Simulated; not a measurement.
A self-consistent single point of a (100) slab of SrZrO3 (parent structure as set up here; 10 atoms in the cell) with the unnamed code.

Computed with PBE (plane waves, PAW; the unnamed code).

```yaml
crystal:
  lattice:
    - [4.03744, 0.00000, 0.00000]
    - [0.00000, 4.03744, 0.00000]
    - [0.00000, 0.00000, 20.05610]
  atoms:
    - { symbol: Sr, position: [0.00000, 0.00000, 0.44967] }
    - { symbol: Sr, position: [0.00000, 0.00000, 0.65098] }
    - { symbol: Zr, position: [0.50000, 0.50000, 0.34902] }
    - { symbol: Zr, position: [0.50000, 0.50000, 0.55033] }
    - { symbol: O, position: [0.50000, 0.50000, 0.44967] }
    - { symbol: O, position: [0.50000, 0.00000, 0.34902] }
    - { symbol: O, position: [0.00000, 0.50000, 0.34902] }
    - { symbol: O, position: [0.50000, 0.50000, 0.65098] }
    - { symbol: O, position: [0.50000, 0.00000, 0.55033] }
    - { symbol: O, position: [0.00000, 0.50000, 0.55033] }
```

Reference input (self-consistent single point, DFT, PBE, plane waves, default PAW files): basis.ecutwfc = 30.9 Ry; kpoints.mp_grid.grid = 7 7 1; hamiltonian.xc = pbe; hamiltonian.pseudopotentials = {kind: paw} (the program's default PAW files); scf.occupations.method = fermi_dirac; scf.occupations.width = 0.0073 Ry. This run's input differs from it in these lines:

Input for the unnamed code:
```diff
@@ -19,3 +19,3 @@
 kpoints:
-  mp_grid: { grid: [7, 7, 1] }
+  mp_grid: { grid: [6, 6, 1], shift: [0.5, 0.5, 0.0] }
 hamiltonian:
```

Output, abridged:

```
SCF iter   1: F=—  HF=-18875.683956 eV  |F-HF|=—  |Δ(HF+E_count)|=         —  Δρ=1.67e-3  dr2=5.58e-2  ethr=1.77e-3  ⟨swp⟩=13.0  Hψ=1729  notcnv=0
all-band conjugate gradients solve this SCF's bands
preconditioner: auto → Resta (q_TF=auto, 2.158 Å⁻¹)
SCF iter   2: F=—  HF=-18875.676588 eV  |F-HF|=—  |Δ(HF+E_count)|=   7.37e-3  Δρ=1.14e-3  dr2=7.59e-3  ethr=6.97e-5  ⟨swp⟩=2.0  Hψ=540  notcnv=0  defer=5
   [... lines left out ...]
SCF iter   6: F=—  HF=-18875.676277 eV  |F-HF|=—  |Δ(HF+E_count)|=   9.13e-5  Δρ=4.32e-5  dr2=6.66e-6  ethr=8.43e-8  ⟨swp⟩=2.0  Hψ=491  notcnv=0  defer=12
SCF iter   7: F=—  HF=-18875.676279 eV  |F-HF|=—  |Δ(HF+E_count)|=   1.52e-6  Δρ=1.31e-5  dr2=5.26e-7  ethr=8.33e-9  ⟨swp⟩=2.2  Hψ=389  notcnv=0  defer=12
SCF iter   8: F=—  HF=-18875.676279 eV  |F-HF|=—  |Δ(HF+E_count)|=   3.68e-7  Δρ=7.35e-6  dr2=1.50e-7  ethr=1.25e-10  ⟨swp⟩=18.8  Hψ=1883  notcnv=0
SCF iter   9: F=-18875.676279 eV  HF=-18875.676279 eV  |F-HF|=6.87e-9  |Δ(HF+E_count)|=   2.34e-9  Δρ=2.45e-6  dr2=1.52e-8  ethr=1.25e-10  ⟨swp⟩=7.5  Hψ=1166  notcnv=0
SCF 1 converged in 9 iterations: F = -18875.676279 eV  dr2 = 1.52e-8
Free energy (F): -18875.676279 eV
Internal energy: -18875.676202 eV  (E = F + TS)
E sigma→0 (E₀):  -18875.676240 eV
Entropy (-TS):   -0.000077 eV (-0.008 meV/atom)
Fermi energy:    3.185910 eV
--- Forces (eV/Å), atoms counted from 1 ---
  atom   1  Sr    -0.00000000     0.00000000    -0.72017233
  atom   2  Sr     0.00000000     0.00000000    -1.14973347
  atom   3  Zr    -0.00000000     0.00000000     0.13340240
  atom   4  Zr     0.00000000     0.00000000     1.03067520
  atom   5  O      0.00000000     0.00000000    -1.46779494
  atom   6  O     -0.00000000     0.00000000    -0.01780657
  atom   7  O     -0.00000000     0.00000000    -0.01780657
  atom   8  O      0.00000000     0.00000000     2.23043256
  atom   9  O      0.00000000     0.00000000    -0.01070176
  atom  10  O      0.00000000     0.00000000    -0.01070176
--- Stress (GPa, compression-positive) ---
        4.303702       0.000000      -0.000000
        0.000000       4.303702       0.000000
       -0.000000       0.000000       3.027225
  P = ⅓ Tr σ = 3.8782 GPa (38.782 kbar)
  The stress holds the Pulay correction. Without it, at fixed plane waves, as pw.x and ABINIT print it: P = 3.6559 GPa
```

The run converged in 9 iterations. Against the reference run the free energy stays essentially unchanged (within 1 meV/atom), the largest force stays at 2.230 eV/Å and the gap on the mesh goes from 1.574 to 1.719 eV.

The starting cell was generated: these elements placed on a structure prototype, without a prior relaxation; it need not be a known phase or ordering of this composition. The slab is cut from that crystal, and its faces are unrelaxed. Spin polarisation is off, though cut faces can carry moments; a gap of a slab can lie between surface states. The two faces of this cut differ, and no dipole correction was used. Forces in this geometry exceed 1 eV/Å. Another mesh or the band path of this cell gives a smaller gap, so this value is not converged in the mesh.
